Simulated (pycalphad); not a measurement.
Computed with pycalphad from the COST 507 light-alloy database (1999), at 1 atm. The database dates from 1999; later assessments differ in places, in temperatures and in the compounds included. Not assessed as a whole: an extrapolation from subsystems, which can miss ternary compounds. Phase fractions are per mole of atoms.

Give the equilibrium state of Al-10.7Cu-17.8Cr (wt.%) at 377 °C.

AL13CR2, fraction 0.812, with no Cu, 22.9 Cr wt.%; ALCU_THETA, fraction 0.162, with 53.6 Cu, no Cr wt.%; fcc, fraction 0.026, with 1.2 Cu, 0.04 Cr wt.%.

Give the equilibrium state of Al-10.7Cu-17.8Cr (wt.%) at 977 °C.

liquid, fraction 0.787, with 13.6 Cu, 13.8 Cr wt.%; AL4CR, fraction 0.213, with no Cu, 32.5 Cr wt.%.

Database names, with the compositions (at.%) that they take in these runs: AL4CR: Al 80 Cr 20; AL13CR2: Al 87 Cr 13; ALCU_THETA: Al 67 Cu 32. An entry "none" or "no" means that the model of the phase leaves that element out.
